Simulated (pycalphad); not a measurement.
Source of the numbers: pycalphad with the COST 507 light-alloy database (1999); pressure 1 atm. The data set is of 1999 and partly superseded. Kinetics are ignored, which matters at the lower temperatures.

Task: How does the equilibrium phase assembly of Mg-1.34Li (at.%) change on cooling from 777 °C to 77 °C?

Result: 
| T (°C) | phases above | phases below |
|---|---|---|
| 647.0 | liquid | hcp + liquid |
| 646.2 | hcp + liquid | hcp |
Changes were sought between steps of 20 K, so a narrower field can be missed.
